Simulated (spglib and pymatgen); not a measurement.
## Na in I4/mmm

Space group I4/mmm (No. 139); a = b = 3.6718 Å, c = 5.4966 Å, α = β = γ = 90.00°

```
atom  site  symmetry       x       y       z
----  ----  --------  ------  ------  ------
Na      2a     4/mmm  0.0000  0.0000  0.0000
```

### Question
How many optical modes are there at Γ, of which symmetry, and which show in IR and Raman spectra?

### Answer
Point group 4/mmm, 1 atom in the primitive cell, 3 modes. Γ = A2u + Eu. Acoustic: A2u + Eu. IR active: none. Raman active: none. Silent: none. (Labels as in phonopy's character tables, standard setting.)

Structure: Materials Project mp-974920, relaxed with DFT. Worked out with spglib and pymatgen to 0.01 Å.
